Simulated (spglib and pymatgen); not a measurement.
```cif
data_Bi4O12Sr4
_chemical_formula_sum 'Sr4 Bi4 O12'
_space_group_name_H-M_alt 'P21/c'
_space_group_IT_number 14
_space_group_name_Hall '-P 2ybc'
_cell_length_a 5.95496
_cell_length_b 6.14412
_cell_length_c 10.37989
_cell_angle_alpha 90.000
_cell_angle_beta 124.974
_cell_angle_gamma 90.000
loop_
_space_group_symop_operation_xyz
  'x, y, z'
  '-x, -y, -z'
  '-x, y+1/2, -z+1/2'
  'x, -y+1/2, z+1/2'
loop_
_atom_site_label
_atom_site_type_symbol
_atom_site_symmetry_multiplicity
_atom_site_Wyckoff_symbol
_atom_site_fract_x
_atom_site_fract_y
_atom_site_fract_z
_atom_site_occupancy
Sr1 Sr 4 e 0.73637 0.05115 0.25076 1
Bi1 Bi 2 a 0.00000 0.00000 0.00000 1
Bi2 Bi 2 d 0.50000 0.00000 0.50000 1
O1 O 4 e 0.36972 0.78560 0.05889 1
O2 O 4 e 0.26441 0.30597 0.05260 1
O3 O 4 e 0.15634 0.95772 0.26136 1
```

### Question
Do the factor-group analysis of the Γ-point phonons.

### Answer
Point group 2/m, 20 atoms in the primitive cell, 60 modes. Γ = 12Ag + 12Bg + 18Au + 18Bu. Acoustic: Au + 2Bu. IR active: 17Au + 16Bu. Raman active: 12Ag + 12Bg. Silent: none. (Labels as in phonopy's character tables, standard setting.)

Coordinates from mp-29164 of the Materials Project (computed, not measured). Worked out with spglib and pymatgen to 0.01 Å.
